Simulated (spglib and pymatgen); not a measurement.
Space group Pna2₁ (No. 33); a = 5.167 Å, b = 8.863 Å, c = 9.536 Å, α = β = γ = 90.00°

```csv
atom,site,symmetry,x,y,z
Ga,4a,1,0.1748,0.1528,0.0007
Ga,4a,1,0.3145,0.3391,0.3069
Fe,4a,1,0.1750,0.4685,0.7986
Fe,4a,1,0.1912,0.1519,0.5828
O,4a,1,0.0135,0.3305,0.9405
O,4a,1,0.1531,0.1614,0.1981
O,4a,1,0.4755,0.1774,0.4240
O,4a,1,0.0131,0.0115,0.4326
O,4a,1,0.1529,0.8303,0.1724
O,4a,1,0.1563,0.4983,0.2032
```

Problem. List the spots of the zero-order Laue zone for the beam along [211].

Solution. one of each Friedel pair, out to 0.66 1/Å (kinematic intensities, thin crystal, no double diffraction; above 0.5 % of the strongest):

```json
[
 {"hkl": "0 1 -1", "g (1/Å)": "0.154", "d (Å)": "6.492", "I (%)": "3.9"},
 {"hkl": "1 -1 -1", "g (1/Å)": "0.247", "d (Å)": "4.043", "I (%)": "0.6"},
 {"hkl": "1 -2 0", "g (1/Å)": "0.297", "d (Å)": "3.364", "I (%)": "7.1"},
 {"hkl": "0 2 -2", "g (1/Å)": "0.308", "d (Å)": "3.246", "I (%)": "28"},
 {"hkl": "1 1 -3", "g (1/Å)": "0.386", "d (Å)": "2.589", "I (%)": "13"},
 {"hkl": "1 -3 1", "g (1/Å)": "0.404", "d (Å)": "2.477", "I (%)": "27"},
 {"hkl": "2 -2 -2", "g (1/Å)": "0.495", "d (Å)": "2.021", "I (%)": "4.1"},
 {"hkl": "2 -1 -3", "g (1/Å)": "0.511", "d (Å)": "1.955", "I (%)": "14"},
 {"hkl": "1 2 -4", "g (1/Å)": "0.514", "d (Å)": "1.945", "I (%)": "2.6"},
 {"hkl": "2 -3 -1", "g (1/Å)": "0.525", "d (Å)": "1.906", "I (%)": "0.9"},
 {"hkl": "1 -4 2", "g (1/Å)": "0.534", "d (Å)": "1.873", "I (%)": "8.3"},
 {"hkl": "2 0 -4", "g (1/Å)": "0.571", "d (Å)": "1.752", "I (%)": "55"},
 {"hkl": "2 -4 0", "g (1/Å)": "0.595", "d (Å)": "1.682", "I (%)": "9.0"},
 {"hkl": "0 4 -4", "g (1/Å)": "0.616", "d (Å)": "1.623", "I (%)": "3.6"},
 {"hkl": "1 3 -5", "g (1/Å)": "0.653", "d (Å)": "1.530", "I (%)": "100"},
 {"hkl": "2 1 -5", "g (1/Å)": "0.661", "d (Å)": "1.512", "I (%)": "1.3"}
]
```

The structure is the DFT-relaxed one (GGA, GGA+U or r2SCAN) of Materials Project entry mp-649086. Analysis: spglib and pymatgen, 0.01 Å.
